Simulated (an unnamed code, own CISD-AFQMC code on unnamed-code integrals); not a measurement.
CH4Si, SMILES `C[SiH]` (charge 0, multiplicity 1).

Z-matrix (Å, degrees):
```
C
H 1 1.0898
H 1 1.0969 2 108.88
H 1 1.0970 2 108.84 3 114.65
Si 1 1.9014 2 113.58 4 122.56
H 5 1.5281 1 94.41 2 179.85
```
Charge 0, multiplicity 1.

Frozen-core energies in cc-pVTZ from the unnamed code at a geometry from B3LYP-D3(BJ)/def2-TZVP; the HF reference has <S^2> = 0.00 (restricted, and unstable towards unrestricted orbitals) and the T1 diagnostic is 0.012.

```tsv
level	energy (Ha)
HF	-329.09167
MP2	-329.37776
CCSD	-329.41359
CCSD(T)	-329.42531
```

Task: Estimate the energies of CCSDT, phaseless AFQMC, CISD trial (own CISD-AFQMC code on the unnamed code integrals; ±0.40 mHa) and CCSDT(Q), and give each level's difference from CCSDT(Q).

Result: 
```tsv
level	energy (Ha)	difference from CCSDT(Q) (mHa)
MP2	-329.37776	49.01
CCSD	-329.41359	13.18
CCSD(T)	-329.42531	1.46
CCSDT	-329.42625	0.52
phaseless AFQMC, CISD trial (own CISD-AFQMC code on the unnamed code integrals; ±0.40 mHa)	-329.42681	-0.04
CCSDT(Q)	-329.42677	0.00
```
